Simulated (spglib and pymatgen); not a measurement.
Simulated powder pattern, Cu Kα, λ = 1.54184 Å (kinematic, ideal powder, no thermal factors, no anomalous dispersion; the 14 strongest lines at most, above 1 %, up to 2θ = 90°):

```json
[
 {"2θ (°)": "16.46", "I/Imax (%)": "27"},
 {"2θ (°)": "17.17", "I/Imax (%)": "100"},
 {"2θ (°)": "22.75", "I/Imax (%)": "37"},
 {"2θ (°)": "23.21", "I/Imax (%)": "37"},
 {"2θ (°)": "26.73", "I/Imax (%)": "44"},
 {"2θ (°)": "26.75", "I/Imax (%)": "45"},
 {"2θ (°)": "26.77", "I/Imax (%)": "26"},
 {"2θ (°)": "27.61", "I/Imax (%)": "47"},
 {"2θ (°)": "27.91", "I/Imax (%)": "24"},
 {"2θ (°)": "29.52", "I/Imax (%)": "27"},
 {"2θ (°)": "29.53", "I/Imax (%)": "28"},
 {"2θ (°)": "31.63", "I/Imax (%)": "68"},
 {"2θ (°)": "31.66", "I/Imax (%)": "64"},
 {"2θ (°)": "54.03", "I/Imax (%)": "22"}
]
```

Pick the candidate that matches the pattern.
(A) Na3LiP2O7, C222₁ (No. 20), a = 5.5604 Å, b = 9.2426 Å, c = 12.4212 Å, α = β = γ = 90.00°
(B) Na2PHO3, P2₁/c (No. 14), a = 5.1413 Å, b = 7.0758 Å, c = 10.8556 Å, α = γ = 90.00°, β = 115.82°
(C) Na2P3HO9, P-1 (No. 2), a = 6.7886 Å, b = 7.2691 Å, c = 7.8567 Å, α = 92.32°, β = 102.53°, γ = 90.00°
(D) Na2V(PO4)2, P4bm (No. 100), a = b = 8.3511 Å, c = 5.0238 Å, α = β = γ = 90.00°

C, Na2P3HO9, P-1 (No. 2), a = 6.7886 Å, b = 7.2691 Å, c = 7.8567 Å, α = 92.32°, β = 102.53°, γ = 90.00°

Other candidates: Na2V(PO4)2, DFT-relaxed, Materials Project mp-19329; Na2PHO3, DFT-relaxed, Materials Project mp-556699; Na3LiP2O7, DFT-relaxed, Materials Project mp-1020164.

The structure is the DFT-relaxed one (GGA, GGA+U or r2SCAN) of Materials Project entry mp-978284. Worked out with spglib and pymatgen to 0.01 Å.
